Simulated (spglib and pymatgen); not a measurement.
Input:

```yaml
crystal:
  lattice:
    - [-4.34468, 4.34468, 3.36481]
    - [4.34468, -4.34468, 3.36481]
    - [4.34468, 4.34468, -3.36481]
  atoms:
    - { symbol: Ba, position: [0.00000, 0.00000, 0.00000] }
    - { symbol: Al, position: [0.00000, 0.50000, 0.50000] }
    - { symbol: Al, position: [0.50000, 0.00000, 0.50000] }
    - { symbol: Te, position: [0.08500, 0.91500, 0.50000] }
    - { symbol: Te, position: [0.91500, 0.41500, 0.83000] }
    - { symbol: Te, position: [0.41500, 0.58500, 0.50000] }
    - { symbol: Te, position: [0.58500, 0.08500, 0.17000] }
```

Q: Reduce this cell to its standard setting and name the space group.

A: Tetragonal, point group 422, Pearson symbol tI14; the primitive cell holds 7 atoms. Sites, in one of the equivalent choices of origin:

Space group I422 (No. 97); a = b = 8.689 Å, c = 6.730 Å, α = β = γ = 90.00°

```json
[
 {"atom": "Ba", "site": "2a", "symmetry": "422", "x": "0.0000", "y": "0.0000", "z": "0.0000"},
 {"atom": "Al", "site": "4c", "symmetry": "222.", "x": "0.0000", "y": "0.5000", "z": "0.0000"},
 {"atom": "Te", "site": "8j", "symmetry": "..2", "x": "0.3350", "y": "0.1650", "z": "0.2500"}
]
```

Coordinates from mp-38394 of the Materials Project (computed, not measured). Worked out with spglib and pymatgen to 0.01 Å.
